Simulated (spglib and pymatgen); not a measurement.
```cif
data_Fe4Mn3O24V6
_chemical_formula_sum 'Mn3 V6 Fe4 O24'
_space_group_name_H-M_alt 'P-1'
_space_group_IT_number 2
_space_group_name_Hall '-P 1'
_cell_length_a 6.78848
_cell_length_b 8.30979
_cell_length_c 10.01128
_cell_angle_alpha 105.879
_cell_angle_beta 105.484
_cell_angle_gamma 102.767
loop_
_space_group_symop_operation_xyz
  'x, y, z'
  '-x, -y, -z'
loop_
_atom_site_label
_atom_site_type_symbol
_atom_site_symmetry_multiplicity
_atom_site_Wyckoff_symbol
_atom_site_fract_x
_atom_site_fract_y
_atom_site_fract_z
_atom_site_occupancy
Mn1 Mn 2 i 0.21660 0.20420 0.70300 1
Mn2 Mn 1 d 0.50000 0.00000 0.00000 1
V1 V 2 i 0.39070 0.40170 0.16590 1
V2 V 2 i 0.09960 0.76510 0.63180 1
V3 V 2 i 0.28130 0.84200 0.23380 1
Fe1 Fe 2 i 0.45700 0.29360 0.48170 1
Fe2 Fe 2 i 0.87700 0.45360 0.10450 1
O1 O 2 i 0.02950 0.72380 0.22960 1
O2 O 2 i 0.06350 0.63580 0.73800 1
O3 O 2 i 0.32120 0.05910 0.31820 1
O4 O 2 i 0.36120 0.18940 0.08350 1
O5 O 2 i 0.15060 0.25030 0.49710 1
O6 O 2 i 0.28970 0.79670 0.05100 1
O7 O 2 i 0.51390 0.21760 0.65890 1
O8 O 2 i 0.73810 0.29540 0.46530 1
O9 O 2 i 0.62640 0.52260 0.15060 1
O10 O 2 i 0.42390 0.44580 0.35610 1
O11 O 2 i 0.76540 0.01960 0.24390 1
O12 O 2 i 0.16530 0.45990 0.07390 1
```

Problem. Decompose the zone-centre vibrations into irreducible representations and say which are IR or Raman active.

Solution. Point group -1, 37 atoms in the primitive cell, 111 modes. Γ = 54Ag + 57Au. Acoustic: 3Au. IR active: 54Au. Raman active: 54Ag. Silent: none. (Labels as in phonopy's character tables, standard setting.)

Coordinates from mp-559387 of the Materials Project (computed, not measured). (spglib and pymatgen; tolerance 0.01 Å.)
